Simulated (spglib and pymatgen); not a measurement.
This cell was written in a non-standard basis with a shifted origin.

```
BaMnGaF7
1.0
   -6.34358     2.13173    -3.39300
    1.04949     2.61805    -4.57778
   -6.39615   -10.80861   -10.80566
Ba F Ga Mn
4 28 4 4
Direct
  0.09419   0.67175   0.61519
  0.59419   0.76055   0.11519
  0.10859   0.29295   0.35839
  0.60859   0.38175   0.85839
  0.30049   0.90595   0.45869
  0.90849   0.92515   0.93949
  0.29429   0.68495   0.03409
  0.40849   0.36855   0.43949
  0.65569   0.69665   0.69029
  0.40229   0.14755   0.01489
  0.49879   0.64285   0.57819
  0.99879   0.42185   0.07819
  0.80049   0.47655   0.95869
  0.79429   0.12835   0.53409
  0.70399   0.63165   0.39539
  0.83629   0.05285   0.36529
  0.86649   0.00065   0.10829
  0.54709   0.95445   0.28329
  0.26579   0.71755   0.32619
  0.90229   0.57695   0.51489
  0.16769   0.77965   0.75629
  0.04709   0.35685   0.78329
  0.36649   0.16625   0.60829
  0.15569   0.09905   0.19029
  0.20399   0.41065   0.89539
  0.03509   0.61545   0.21729
  0.33629   0.88725   0.86529
  0.53509   0.27385   0.71729
  0.93699   0.22135   0.64739
  0.76579   0.83215   0.82619
  0.43699   0.33595   0.14739
  0.66769   0.43805   0.25629
  0.21559   0.40375   0.11119
  0.98719   0.64235   0.86239
  0.48719   0.64975   0.36239
  0.71559   0.41115   0.61119
  0.10139   0.07175   0.98679
  0.60139   0.98175   0.48679
  0.35139   0.02675   0.73679
  0.85139   0.02675   0.23679
```

Problem. Reduce this cell to its standard setting and name the space group.

Solution. Monoclinic, point group 2/m, Pearson symbol mS80; the primitive cell holds 40 atoms. Sites, in one of the equivalent choices of origin:

Space group C2/c (No. 15); a = 14.010 Å, b = 5.377 Å, c = 14.913 Å, α = γ = 90.00°, β = 91.15°

```json
[
 {"atom": "Ba", "site": "8f", "symmetry": "1", "x": "0.1894", "y": "0.0444", "z": "0.1216"},
 {"atom": "Mn", "site": "4e", "symmetry": "2", "x": "0.0000", "y": "0.5450", "z": "0.2500"},
 {"atom": "Mn", "site": "4b", "symmetry": "-1", "x": "0.0000", "y": "0.5000", "z": "0.0000"},
 {"atom": "Ga", "site": "8f", "symmetry": "1", "x": "0.1193", "y": "0.0037", "z": "0.8744"},
 {"atom": "F", "site": "8f", "symmetry": "1", "x": "0.3711", "y": "0.2012", "z": "0.0465"},
 {"atom": "F", "site": "8f", "symmetry": "1", "x": "0.0567", "y": "0.4172", "z": "0.1285"},
 {"atom": "F", "site": "8f", "symmetry": "1", "x": "0.3355", "y": "0.2853", "z": "0.2219"},
 {"atom": "F", "site": "8f", "symmetry": "1", "x": "0.0056", "y": "0.1105", "z": "0.6586"},
 {"atom": "F", "site": "8f", "symmetry": "1", "x": "0.2481", "y": "0.0573", "z": "0.4106"},
 {"atom": "F", "site": "8f", "symmetry": "1", "x": "0.1201", "y": "0.2783", "z": "0.2973"},
 {"atom": "F", "site": "8f", "symmetry": "1", "x": "0.0821", "y": "0.1708", "z": "0.4805"}
]
```

The structure is the DFT-relaxed one (GGA, GGA+U or r2SCAN) of Materials Project entry mp-622203. Analysis: spglib and pymatgen, 0.01 Å.
